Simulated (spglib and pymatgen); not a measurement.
# CsGd₂Ag₃Se₅ structure problem

CsGd2Ag3Se5: orthorhombic, a = 4.3230 Å, b = 15.5023 Å, c = 17.6820 Å, α = 90.00°, β = 90.00°, γ = 90.00°.

Q: Give the spacings of the planes (2 -1 0) and (1 -1 0) and the angle between them.

A: d(2 -1 0) = 2.141 Å, d(1 -1 0) = 4.164 Å, angle between normals 7.6°; both lie in the zone [0 0 -1].

Q: Compute d for (-1 2 -1) and (3 -1 3) and their interplanar angle.

A: d(-1 2 -1) = 3.692 Å, d(3 -1 3) = 1.394 Å, angle between normals 156.7°; both lie in the zone [1 0 -1].

Q: Compute d for (-2 3 2) and (122) and their interplanar angle.

A: d(-2 3 2) = 1.945 Å, d(122) = 3.472 Å, angle between normals 117.9°; both lie in the zone [2 6 -7].

Coordinates from mp-1191228 of the Materials Project (computed, not measured). Analysis: spglib and pymatgen, 0.01 Å.
